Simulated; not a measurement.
Troubleshooting the program: a failed run on YMg6Sb (Amm2, 8 atoms in the cell). The aim is a self-consistent single point with DFT, PBEsol, plane waves, default PAW files made with PBE.

Cell that was meant: a = 5.0886 Å, b = 6.5756 Å, c = 6.5756 Å, α = 61.91°, β = 90.00°, γ = 90.00°.

Part of the input:

Input for the program:
```yaml
    - [0.000000, 3.382115, 5.639135]
    - [0.000000, -3.382115, 5.639135]
  atoms:
    - { symbol: Y, position_ang: [0.000000, 0.829531, 0.829528] }
    - { symbol: Mg, position_ang: [0.000000, 0.323550, 0.837575] }
    - { symbol: Mg, position_ang: [0.000000, 0.837567, 0.323551] }
    - { symbol: Mg, position_ang: [0.000000, 0.335371, 0.335371] }
    - { symbol: Mg, position_ang: [0.499998, 0.183429, 0.657371] }
    - { symbol: Mg, position_ang: [0.499998, 0.657368, 0.183430] }
    - { symbol: Mg, position_ang: [0.499998, 0.168061, 0.168063] }
    - { symbol: Sb, position_ang: [0.499998, 0.665110, 0.665108] }
kpoints:
  mp_grid:
    grid: [3, 3, 3]
```

Output, abridged:

```
SCF iter   1: F=—  HF=-210567.140593 eV  |F-HF|=—  |Δ(HF+E_count)|=         —  Δρ=6.34e0  dr2=2.66e5  ethr=1.77e-3  ⟨swp⟩=93.0  Hψ=50390  notcnv=80  defer=662
all-band conjugate gradients solve this SCF's bands
preconditioner: auto → Resta (q_TF=auto, 2.382 Å⁻¹)
   [... lines left out ...]
SCF iter  17: F=—  HF=-9898.901386 eV  |F-HF|=—  |Δ(HF+E_count)|=   4.58e-7  Δρ=1.63e-5  dr2=4.48e-7  ethr=4.66e-9  ⟨swp⟩=7.9  Hψ=2266  notcnv=0  defer=15
SCF iter  18: F=—  HF=-9898.901386 eV  |F-HF|=—  |Δ(HF+E_count)|=   1.40e-7  Δρ=9.16e-6  dr2=1.64e-7  ethr=1.16e-10  ⟨swp⟩=168.5  Hψ=26548  notcnv=0
SCF iter  19: F=-9898.901386 eV  HF=-9898.901386 eV  |F-HF|=1.06e-8  |Δ(HF+E_count)|=   1.60e-8  Δρ=3.20e-6  dr2=1.84e-8  ethr=1.16e-10  ⟨swp⟩=37.3  Hψ=9812  notcnv=0
Error: refused after 19 iterations: one_centre_occupation = 1.10e1 (threshold 2.00e0); read on the Mg atom at site 1 (counted from 0), in its partial waves of l = 2. The loop had accepted its state. The figure is how many electrons the atom's PAW partial-wave expansion lays in one spin orbital inside its sphere. Of a state that the partial waves describe, at an atom whose sphere does not reach far into another's, it is at most what a level can hold: about one, and more with the corrected tetrahedra; the threshold leaves room over one. Most likely the run has filled a ghost state, a level that the dataset's projectors bind and the atom lacks (a dataset that is sound under one [...]
```

Q: Diagnose the run.

A: The fault is this: fractional positions typed under position_ang. Numbers meant as fractions of the cell vectors were read as lengths, or the reverse, so the atoms sit in the wrong places. To fix it, make label and numbers agree, by changing either. The run ended without a result after 19 iterations.

The sound input it was made from differs as follows (other fixes are possible):
```diff
-    - { symbol: Y, position_ang: [0.000000, 0.829531, 0.829528] }
-    - { symbol: Mg, position_ang: [0.000000, 0.323550, 0.837575] }
-    - { symbol: Mg, position_ang: [0.000000, 0.837567, 0.323551] }
-    - { symbol: Mg, position_ang: [0.000000, 0.335371, 0.335371] }
-    - { symbol: Mg, position_ang: [0.499998, 0.183429, 0.657371] }
-    - { symbol: Mg, position_ang: [0.499998, 0.657368, 0.183430] }
-    - { symbol: Mg, position_ang: [0.499998, 0.168061, 0.168063] }
-    - { symbol: Sb, position_ang: [0.499998, 0.665110, 0.665108] }
+    - { symbol: Y, position: [0.000000, 0.829530, 0.829530] }
+    - { symbol: Mg, position: [0.000000, 0.323550, 0.837570] }
+    - { symbol: Mg, position: [0.000000, 0.837570, 0.323550] }
+    - { symbol: Mg, position: [0.000000, 0.335370, 0.335370] }
+    - { symbol: Mg, position: [0.500000, 0.183430, 0.657370] }
+    - { symbol: Mg, position: [0.500000, 0.657370, 0.183430] }
+    - { symbol: Mg, position: [0.500000, 0.168060, 0.168060] }
+    - { symbol: Sb, position: [0.500000, 0.665110, 0.665110] }
```

With that input, the run converged in 7 iterations: free energy E − TS (on the zero of these files) -21676.6698 eV; Fermi level (on the code's own zero) 7.18 eV; pressure -1.12 GPa; largest force (vector length) 0.189 eV/Å (DFT, PBEsol, plane waves, default PAW files made with PBE).

On the sound input: the starting cell comes from a database of computed structures (which also holds hypothetical and non-ambient phases and stackings), without a prior relaxation at this level. The program's pressure includes its estimate of the finite-basis (Pulay) stress. Without a gap this mesh is coarse (it stands for a supercell whose shortest vector is 15 Å).
